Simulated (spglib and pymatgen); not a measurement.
# CsCr(SO₄)₂ structure problem

A powder of CsCr(SO₄)₂ is trigonal.

Simulated powder pattern, Co Kα, λ = 1.79026 Å (kinematic, ideal powder, no thermal factors, no anomalous dispersion; the 18 strongest lines at most, above 1 %, up to 2θ = 90°):

```
2θ (°)  I/Imax (%)
------  ----------
23.23          9.2
23.29           51
26.07           64
33.13          100
35.15           11
40.93           38
42.67           10
47.58           14
49.17          7.9
53.54           20
53.63           28
64.45           12
64.55          8.0
69.52           13
69.60           22
74.53          7.0
83.95          9.7
88.72          7.1
```

Question: What lattice and cell parameters give these lines?

Answer: Centring P, a = 5.1210 Å, b = 5.1210 Å, c = 8.8924 Å, α = 90.00°, β = 90.00°, γ = 120.00°. Lines: 23.23° (0002), 23.29° (1 0 -1 0), 26.07° (0 1 -1 1)+(1 0 -1 1), 33.13° (1 0 -1 2)+(0 1 -1 2), 35.15° (0003), 40.93° (1 1 -2 0), 42.67° (1 1 -2 1), 47.58° (1 1 -2 2), 49.17° (2 0 -2 1)+(0 2 -2 1), 53.54° (0 1 -1 4)+(1 0 -1 4), 53.63° (2 0 -2 2)+(0 2 -2 2), 64.45° (1 1 -2 4), 64.55° (2 1 -3 0), 69.52° (2 0 -2 4)+(0 2 -2 4), 69.60° (2 1 -3 2)+(1 2 -3 2), 74.53° (3 0 -3 0), 83.95° (1 2 -3 4)+(2 1 -3 4), 88.72° (2 2 -4 0). The structure behind the pattern has space group P321 (No. 150); the lines alone need not fix it.

Structure: Materials Project mp-1213684, relaxed with DFT. Analysis: spglib and pymatgen, 0.01 Å.
